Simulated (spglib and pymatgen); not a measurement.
Space group R3m, hexagonal axes (No. 160); a = b = 4.397 Å, c = 31.706 Å, α = β = 90.00°, γ = 120.00°

| atom | site | symmetry | x | y | z |
|---|---|---|---|---|---|
| Ho | 3a | 3m | 0.0000 | 0.0000 | 0.6017 |
| Bi | 3a | 3m | 0.0000 | 0.0000 | 0.3988 |
| Te | 3a | 3m | 0.0000 | 0.0000 | 0.2177 |
| Te | 3a | 3m | 0.0000 | 0.0000 | 0.7858 |
| Te | 3a | 3m | 0.0000 | 0.0000 | 0.9960 |

Problem. List all atoms of the conventional cell.

Solution. 15 atoms, in fractional coordinates:

| atom | x | y | z |
|---|---|---|---|
| Ho | 0.0000 | 0.0000 | 0.6017 |
| Ho | 0.3333 | 0.6667 | 0.2684 |
| Ho | 0.6667 | 0.3333 | 0.9350 |
| Bi | 0.0000 | 0.0000 | 0.3988 |
| Bi | 0.3333 | 0.6667 | 0.0655 |
| Bi | 0.6667 | 0.3333 | 0.7321 |
| Te | 0.0000 | 0.0000 | 0.2177 |
| Te | 0.3333 | 0.6667 | 0.8844 |
| Te | 0.6667 | 0.3333 | 0.5510 |
| Te | 0.0000 | 0.0000 | 0.7858 |
| Te | 0.3333 | 0.6667 | 0.4525 |
| Te | 0.6667 | 0.3333 | 0.1191 |
| Te | 0.0000 | 0.0000 | 0.9960 |
| Te | 0.3333 | 0.6667 | 0.6627 |
| Te | 0.6667 | 0.3333 | 0.3293 |

Structure: Materials Project mp-1223843, relaxed with DFT. (spglib and pymatgen; tolerance 0.01 Å.)
